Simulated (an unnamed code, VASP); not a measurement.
# TlBiO3 in two plane-wave programs, part 2 of 3

Aim: how closely do two programs agree when they are given the same cell, functional and k mesh? The cell is generated by rule, not measured, and may not be a known phase. The cell is taken from a series of runs on this material, whose earlier steps may have relaxed, scaled, displaced or heated it; both programs get it as it stands.

VASP 6.6.1 and the unnamed code.

So far: The starting structure; the unnamed code: zone-centre phonons, PBEsol.

### Step 3. VASP: zone-centre phonons, PBEsol

Level of this step: PBEsol; plane waves and PAW (Tl_d, Bi_d, O); invented cell (VASP).

The same cell, functional, mesh and smearing now go to VASP, with its own data sets.

Lines of VASP's logs that name or quote its potential files are left out.

INCAR

```
SYSTEM = TlBiO3
PREC = Accurate
ENCUT = 600
EDIFF = 1E-08
NELM = 120
ISMEAR = 1
SIGMA = 0.2
LREAL = .FALSE.
ALGO = Normal
GGA = PS
NBANDS = 29
LORBIT = 11
LWAVE = .FALSE.
LCHARG = .FALSE.
ISIF = 2
IBRION = 8
LASPH = .TRUE.
GGA_COMPAT = .FALSE.
KPAR = 2
```

POSCAR

```
TlBiO3
1.0
    4.2417336508      0.0000000000      0.0000000000
    0.0000000000      4.2417336508      0.0000000000
    0.0000000000      0.0000000000      4.2417336508
Tl Bi O
1 1 3
Direct
    0.0000000000      0.0000000000      0.0000000000
    0.5000000000      0.5000000000      0.5000000000
    0.5000000000      0.5000000000      0.0000000000
    0.5000000000      0.0000000000      0.5000000000
    0.0000000000      0.5000000000      0.5000000000
```

KPOINTS

```
Automatic mesh
0
Gamma
8 8 8
0 0 0
```

PAW data sets: Tl_d, Bi_d and O (PBE family, release 64).

The run is started by

```console
$ mpirun -np 2 vasp_std
```

Output:

```text
[banner, memory and clock lines left out]
running    2 mpi-ranks, on    1 nodes
 distrk:  each k-point on    1 cores,    2 groups
 distr:  one band on    1 cores,    1 groups

 POSCAR found type information on POSCAR TlBiO
 POSCAR found :  3 types and       5 ions
|                                                                             |
|               ----> ADVICE to this user running VASP <----                  |
|                                                                             |
|     You enforced a specific xc type in the INCAR file but a different       |
|     [... a line on the potential file left out ...]
|     I HOPE YOU KNOW WHAT YOU ARE DOING!                                     |
|                                                                             |

 LDA part: xc-table for (Slater+PW92), standard interpolation
 POSCAR, INCAR and KPOINTS ok, starting setup
 FFT: planning ... GRIDC
 FFT: planning ... GRID_SOFT
 FFT: planning ... GRID
 WAVECAR not read
 entering main loop
       N       E                     dE             d eps       ncg     rms          rms(c)
DAV:   1     0.500286433103E+03    0.50029E+03   -0.26467E+04  2030   0.199E+03
DAV:   2     0.243770762842E+02   -0.47591E+03   -0.45414E+03  2205   0.511E+02
DAV:   3    -0.282603321459E+02   -0.52637E+02   -0.51117E+02  2456   0.162E+02
DAV:   4    -0.303128795692E+02   -0.20525E+01   -0.20354E+01  2353   0.313E+01
DAV:   5    -0.303650800921E+02   -0.52201E-01   -0.52153E-01  2702   0.534E+00    0.118E+01
DAV:   6    -0.262911225345E+02    0.40740E+01   -0.16921E+01  2870   0.462E+01    0.491E+00
DAV:   7    -0.262702520075E+02    0.20871E-01   -0.15603E+00  2225   0.775E+00    0.279E+00
DAV:   8    -0.262334897950E+02    0.36762E-01   -0.33443E-01  2443   0.419E+00    0.868E-01
DAV:   9    -0.262163945413E+02    0.17095E-01   -0.65854E-02  2835   0.212E+00    0.115E-01
DAV:  10    -0.262170629254E+02   -0.66838E-03   -0.51849E-03  2246   0.457E-01    0.417E-02
DAV:  11    -0.262171140310E+02   -0.51106E-04   -0.17649E-04  2975   0.115E-01    0.171E-02
DAV:  12    -0.262171141724E+02   -0.14146E-06   -0.12373E-05  3023   0.386E-02    0.795E-03
DAV:  13    -0.262171129906E+02    0.11818E-05   -0.46328E-06  2973   0.193E-02    0.107E-03
DAV:  14    -0.262171129218E+02    0.68806E-07   -0.30196E-07  2288   0.379E-03    0.349E-04
DAV:  15    -0.262171129827E+02   -0.60923E-07   -0.13162E-08  1884   0.964E-04    0.103E-04
DAV:  16    -0.262171129845E+02   -0.17699E-08   -0.19044E-09  1441   0.579E-04
   1 F= -.26217113E+02 E0= -.26216399E+02  d E =-.214281E-02
 Linear response reoptimize wavefunctions to high precision
DAV:   1    -0.262171129879E+02   -0.33679E-08   -0.49257E-10  1399   0.194E-04
DAV:   2    -0.262171129879E+02   -0.41837E-10   -0.16440E-10  1403   0.115E-04
 Linear response DOF=           4
 Linear response progress:
  Degree of freedom:   1/  4
       N       E                     dE             d eps       ncg     rms          rms(c)
RMM:   1    -0.342004628827E+00   -0.34200E+00   -0.24451E-01  7310   0.227E+00
RMM:   2    -0.343006575640E+00   -0.10019E-02   -0.36688E-03  7572   0.333E-01    0.485E-02
RMM:   3    -0.342537237666E+00    0.46934E-03   -0.63234E-04  8416   0.144E-01    0.205E-02
RMM:   4    -0.342177890091E+00    0.35935E-03   -0.38522E-05  8075   0.288E-02    0.498E-03
RMM:   5    -0.342103428231E+00    0.74462E-04   -0.38620E-06  8364   0.948E-03    0.182E-03
RMM:   6    -0.342116455368E+00   -0.13027E-04   -0.57529E-07  8463   0.398E-03    0.956E-04
RMM:   7    -0.342119813051E+00   -0.33577E-05   -0.86276E-08  8342   0.120E-03    0.627E-04
RMM:   8    -0.342126471821E+00   -0.66588E-05   -0.35657E-08  8229   0.529E-04    0.107E-04
RMM:   9    -0.342129107436E+00   -0.26356E-05   -0.27043E-08  8695   0.253E-04    0.274E-05
RMM:  10    -0.342128684076E+00    0.42336E-06   -0.15507E-08  8939   0.153E-04    0.555E-06
RMM:  11    -0.342128828715E+00   -0.14464E-06   -0.25331E-08  8825   0.117E-04    0.527E-06
RMM:  12    -0.342128739789E+00    0.88926E-07   -0.32019E-08  8763   0.109E-04    0.460E-07
RMM:  13    -0.342128735514E+00    0.42749E-08   -0.34073E-08  7515   0.105E-04    0.291E-07
 first order change of Fermi-energy  -0.59034E-04
 force on displaced ion       1 direction 1 :  -0.979  -0.000   0.000
 Linear response progress:
  Degree of freedom:   2/  4
       N       E                     dE             d eps       ncg     rms          rms(c)
RMM:   1    -0.322125041157E+00   -0.32213E+00    0.12973E+00  5901   0.105E+01
RMM:   2    -0.331266998730E+00   -0.91420E-02   -0.29935E-02  7032   0.103E+00    0.113E-01
RMM:   3    -0.330505676017E+00    0.76132E-03   -0.21719E-03  7618   0.255E-01    0.651E-02
RMM:   4    -0.329542763263E+00    0.96291E-03   -0.28046E-04  7984   0.939E-02    0.103E-02
RMM:   5    -0.329502069443E+00    0.40694E-04   -0.29666E-05  8452   0.306E-02    0.448E-03
RMM:   6    -0.329527667867E+00   -0.25598E-04   -0.50080E-06  8467   0.113E-02    0.275E-03
RMM:   7    -0.329557524196E+00   -0.29856E-04   -0.11885E-06  8239   0.511E-03    0.746E-04
RMM:   8    -0.329565542878E+00   -0.80187E-05   -0.34658E-07  8529   0.229E-03    0.225E-04
RMM:   9    -0.329567803277E+00   -0.22604E-05   -0.30841E-07  8623   0.114E-03    0.478E-05
RMM:  10    -0.329568623931E+00   -0.82065E-06   -0.71461E-07  8832   0.635E-04    0.144E-05
RMM:  11    -0.329568577262E+00    0.46669E-07    0.37384E-07  9065   0.402E-04    0.528E-06
RMM:  12    -0.329568567271E+00    0.99911E-08    0.14655E-07  9194   0.291E-04    0.244E-06
RMM:  13    -0.329568584572E+00   -0.17301E-07    0.89394E-08  9209   0.232E-04    0.128E-06
RMM:  14    -0.329568590292E+00   -0.57203E-08    0.46574E-08  8976   0.199E-04    0.408E-07
 first order change of Fermi-energy   0.50991E-03
 force on displaced ion       2 direction 1 : -13.751  -0.000   0.000
 Linear response progress:
  Degree of freedom:   3/  4
       N       E                     dE             d eps       ncg     rms          rms(c)
RMM:   1    -0.373210247256E+00   -0.37321E+00    0.26728E-01 14260   0.258E+00
RMM:   2    -0.368496234330E+00    0.47140E-02   -0.12441E-02 12173   0.503E-01    0.127E-01
RMM:   3    -0.369591697075E+00   -0.10955E-02   -0.11608E-03 12489   0.152E-01    0.756E-02
RMM:   4    -0.370988996517E+00   -0.13973E-02   -0.28615E-04 11814   0.858E-02    0.136E-02
RMM:   5    -0.370951949843E+00    0.37047E-04   -0.21532E-05 13332   0.272E-02    0.359E-03
RMM:   6    -0.370952852722E+00   -0.90288E-06   -0.18632E-06 14141   0.849E-03    0.141E-03
RMM:   7    -0.370951930254E+00    0.92247E-06   -0.32680E-07 13860   0.277E-03    0.953E-04
RMM:   8    -0.370946934179E+00    0.49961E-05   -0.28668E-08 13234   0.128E-03    0.187E-04
RMM:   9    -0.370945949089E+00    0.98509E-06   -0.29199E-08 13765   0.466E-04    0.109E-04
RMM:  10    -0.370946424856E+00   -0.47577E-06   -0.13026E-07 13445   0.246E-04    0.235E-05
RMM:  11    -0.370946216932E+00    0.20792E-06    0.90808E-08 15132   0.152E-04    0.136E-05
RMM:  12    -0.370946111214E+00    0.10572E-06   -0.75346E-08 14882   0.105E-04    0.664E-06
RMM:  13    -0.370946182769E+00   -0.71555E-07   -0.31844E-08 14733   0.948E-05    0.118E-06
RMM:  14    -0.370946189481E+00   -0.67118E-08   -0.48670E-08 14526   0.894E-05    0.716E-07
 first order change of Fermi-energy  -0.27809E-03
 force on displaced ion       3 direction 1 :  -1.090   0.000   0.000
 Linear response progress:
  Degree of freedom:   4/  4
       N       E                     dE             d eps       ncg     rms          rms(c)
RMM:   1    -0.372071321804E+00   -0.37207E+00    0.33936E-01  8744   0.294E+00
RMM:   2    -0.362865384849E+00    0.92059E-02   -0.93803E-03  7383   0.642E-01    0.191E-01
RMM:   3    -0.364590271576E+00   -0.17249E-02   -0.19094E-03  7277   0.215E-01    0.101E-01
RMM:   4    -0.365880093315E+00   -0.12898E-02   -0.53718E-04  7272   0.116E-01    0.278E-02
RMM:   5    -0.365906462380E+00   -0.26369E-04   -0.47326E-05  7982   0.354E-02    0.307E-03
RMM:   6    -0.365900643425E+00    0.58190E-05   -0.40952E-06  8345   0.103E-02    0.216E-03
RMM:   7    -0.365892286424E+00    0.83570E-05   -0.28963E-07  8046   0.324E-03    0.805E-04
RMM:   8    -0.365885786377E+00    0.65000E-05    0.37316E-08  8026   0.124E-03    0.196E-04
RMM:   9    -0.365887895318E+00   -0.21089E-05   -0.85962E-08  8422   0.566E-04    0.682E-05
RMM:  10    -0.365887071312E+00    0.82401E-06    0.35036E-08  8503   0.238E-04    0.163E-05
RMM:  11    -0.365887302604E+00   -0.23129E-06   -0.91745E-08  8871   0.139E-04    0.535E-06
RMM:  12    -0.365887217448E+00    0.85157E-07   -0.15341E-08  9009   0.108E-04    0.135E-06
RMM:  13    -0.365887228042E+00   -0.10595E-07   -0.54127E-08  8663   0.979E-05    0.543E-07
RMM:  14    -0.365887232614E+00   -0.45719E-08   -0.53240E-08  7597   0.951E-05    0.120E-07
 first order change of Fermi-energy  -0.41305E-03
 force on displaced ion       3 direction 3 :  -0.000   0.000 -16.239
 Linear response finished
```

Hardware: 2 MPI ranks of Intel Xeon Platinum 8481C at 2.70GHz (Sapphire Rapids), shared host.

[end of part 2 of 3]

[Lines on the potential files, build, host, timing and source positions are cut from VASP's logs without a mark.]

[Logs are printed without paths, hosts, clocks, repeated set-up lines and the standing remarks that a program may print on its own settings, such as how far it seeks lower states.]

[Hosts, paths, dates, database ids (printed as entryN), source tags and the programs' standing remarks are cut or masked in the printed files.]

[VASP runs that did not converge can be left out without a line of their own.]
